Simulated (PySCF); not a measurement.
Gas-phase reaction: SiHCl₃ + H₂ → SiH₃Cl + 2 Cl

Method: PySCF energies plus ideal-gas RRHO corrections (1 bar). The comparison is the NASA 1993 polynomial table, which mixes measured and estimated data. † marks an energy on the PBE0/def2-TZVP geometry and frequencies; other levels use their own. MP2 freezes the core. Open shells (unrestricted): Cl (multiplicity 2, electronic degeneracy 6); the rest are closed-shell singlets. Spin-orbit splitting is ignored; it lowers the true energy and changes the entropy of Cl. B3LYP is the form with VWN-RPA correlation. MP2 isn't extrapolated to the basis-set limit; its ΔH°(298 K) is 551.7 kJ in def2-SVP and 615.9 kJ in def2-TZVPP. The harmonic model lacks anharmonicity and excited electronic states, which grow with temperature; levels with a mode under 35 cm⁻¹ are left out. The table's entry may be an old estimate for SiHCl₃, SiH₃Cl (not checked at source).

```
level              ΔH°(298 K), kJ  minus table  ΔG°(800 K), kJ
-----------------  --------------  -----------  --------------
table                       597.0            -           489.4
B3LYP/def2-TZVP†            557.6        -39.4           446.4
BLYP/def2-TZVP†             556.5        -40.5           445.3
M06-2X/def2-TZVP†           602.5          5.5           491.4
MP2/def2-SVP†               551.7        -45.3           440.5
MP2/def2-TZVPP†             615.9         18.9           504.7
PBE0/def2-SVP†              570.1        -26.9           458.9
PBE0/def2-TZVP              589.7         -7.3           478.5
r2SCAN/def2-TZVP†           606.4          9.4           495.3
LDA/def2-TZVP†              690.0         93.0           578.8
```
